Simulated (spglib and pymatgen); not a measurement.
Space group Fd-3m, origin choice 1 (No. 227); a = 7.913 Å, b = 7.913 Å, c = 7.913 Å, α = 90.00°, β = 90.00°, γ = 90.00°

```csv
atom,site,symmetry,x,y,z
Na,8a,-43m,0.0000,0.0000,0.0000
Ag,16d,.-3m,0.6250,0.6250,0.6250
```

**Question.** How many optical modes are there at Γ, of which symmetry, and which show in IR and Raman spectra?

**Answer.** Point group m-3m, 6 atoms in the primitive cell, 18 modes. Γ = T2g + A2u + Eu + 3T1u + T2u. Acoustic: T1u. IR active: 2T1u. Raman active: T2g. Silent: A2u + Eu + T2u. (Labels as in phonopy's character tables, standard setting.)

Structure: Materials Project mp-30352, relaxed with DFT. (spglib and pymatgen; tolerance 0.01 Å.)
